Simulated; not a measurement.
Records of electronic-structure calculations.

### Convergence of a linear-scaling basis for SiC(110)/SiO2(011) interface (118 atoms)

The cell holds 118 atoms: 50 Si, 32 C and 36 O. Cell: a = 7.309 Å, b = 14.087 Å, c = 23.903 Å, α = 90.0°, β = 90.0°, γ = 99.6°. It derives from SiC and SiO2. zinc-blende SiC(110), 4 repeat layers, 8 surface cells, strained -3.21 and -2.58 %; P3_221 (COD entry) SiO2(011), 2 layers, 3 cells, -0.00 and -0.00 %; outer planes 1.24 A apart, 12 A of vacuum above; not relaxed, displaced by a Gaussian of 0.02 A. Regions: SiC, 64 atoms (32 Si and 32 C); SiO2, 54 atoms (18 Si and 36 O). Vacuum lies along c.

| Item | Value |
| --- | --- |
| method | Kohn-Sham DFT, PBE, PAW (set soft_2), plane waves (and 2 further levels or steps) |
| program | unnamed code |
| settings of one run | cutoff 420 eV, 2×1×1 k-mesh, Gaussian occupations, smearing width 0.05 eV, threads 4, repeats 1×1×1, PAW set soft 2 |
| cost | 13 runs, 32 min in all on 4 threads of Intel Xeon Platinum 8375C at 2.90GHz (Ice Lake), shared host (the runs of this entry) |
| notes | The program’s warnings: slots ram shed and xc potential rough in thin density. The geometry was built by rule, was displaced at random and isn’t relaxed at this level: its force components are 1.3 eV/Å r.m.s. The host structure and its lattice constant were typed by rule, without a check against the phase diagram. Beside vacuum, support functions can miss their usual error bounds without a warning. |
| free energy per atom | -510.5423 eV/atom |
| r.m.s. force component | 1.286 eV/Å |
| wall time of the 8 DFT runs | 32 min |

Against plane waves at 420 eV, the forces differ by 0.47 meV/Å (0.036 %) with support functions medium. At 118 atoms the fastest of the runs at a preset level, support functions low, takes roughly 5.6 times the time of plane waves (whose run also made extra analyses, so the like-for-like ratio is larger), in 40 SCF cycles against 21.

[Hosts, paths, dates, database ids (printed as entryN), source tags and the programs' standing remarks are cut or masked in the printed files.]
